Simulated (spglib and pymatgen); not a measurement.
Space group P6₃/mmc (No. 194); a = 4.2761 Å, b = 4.2761 Å, c = 7.6323 Å, α = 90.00°, β = 90.00°, γ = 120.00°

| atom | site | symmetry | x | y | z |
|---|---|---|---|---|---|
| Ce | 2a | -3m. | 0.0000 | 0.0000 | 0.0000 |
| As | 2c | -6m2 | 0.3333 | 0.6667 | 0.2500 |
| Rh | 2d | -6m2 | 0.6667 | 0.3333 | 0.2500 |

### Question
Which lines does a powder of this crystal give with Cu Kα radiation (λ = 1.54184 Å)?

### Answer
Simulated powder pattern, Cu Kα, λ = 1.54184 Å (kinematic, ideal powder, no thermal factors, no anomalous dispersion; the 30 strongest lines at most, above 1 %, up to 2θ = 90°):

```csv
2θ (°),I/Imax (%),hkl
23.31,2.0,(0002)
24.03,4.3,(1 0 -1 0)
26.76,2.3,(1 0 -1 1)
33.73,100,(1 0 -1 2)
42.27,52,(1 1 -2 0)
47.66,12,(0004)
48.83,1.4,(1 1 -2 2)
54.07,1.0,(1 0 -1 4)
55.13,24,(2 0 -2 2)
65.58,28,(1 1 -2 4)
71.84,22,(2 1 -3 2)
77.30,8.6,(3 0 -3 0)
79.70,8.2,(1 0 -1 6)
```

Structure: Materials Project mp-1183832, relaxed with DFT. Analysis: spglib and pymatgen, 0.01 Å.
